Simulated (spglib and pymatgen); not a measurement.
A powder of Ru₄Pb₄O₁₃ is cubic.

Simulated powder pattern, Co Kα, λ = 1.79026 Å (kinematic, ideal powder, no thermal factors, no anomalous dispersion; the 18 strongest lines at most, above 1 %, up to 2θ = 90°):

```
2θ (°)  I/Imax (%)
------  ----------
17.40          8.2
33.67          6.9
35.21          100
40.88           38
44.74          8.1
53.96          4.7
59.20           41
62.20          3.3
70.79           42
74.45           11
77.15          1.7
84.24          2.3
88.62          6.9
```

**Question.** Index the lines and give the lattice centring and cell parameters.

**Answer.** With 1/d² = (h² + k² + l²)/a², the values of sin²θ stand in the ratios 3 : 11 : 12 : 16 : 19 : 27 : 32 : 35 : 44 : 48 : 51 : 59 : 64. Centring F, a = 10.252 Å, b = 10.252 Å, c = 10.252 Å, α = 90.00°, β = 90.00°, γ = 90.00°. Lines: 17.40° (111), 33.67° (311), 35.21° (222), 40.88° (400), 44.74° (331), 53.96° (511)+(333), 59.20° (440), 62.20° (531), 70.79° (622), 74.45° (444), 77.15° (711)+(551), 84.24° (553)+(731), 88.62° (800). The structure behind the pattern has space group F-43m (No. 216); the lines alone need not fix it.

Coordinates from mp-674149 of the Materials Project (computed, not measured). Worked out with spglib and pymatgen to 0.01 Å.
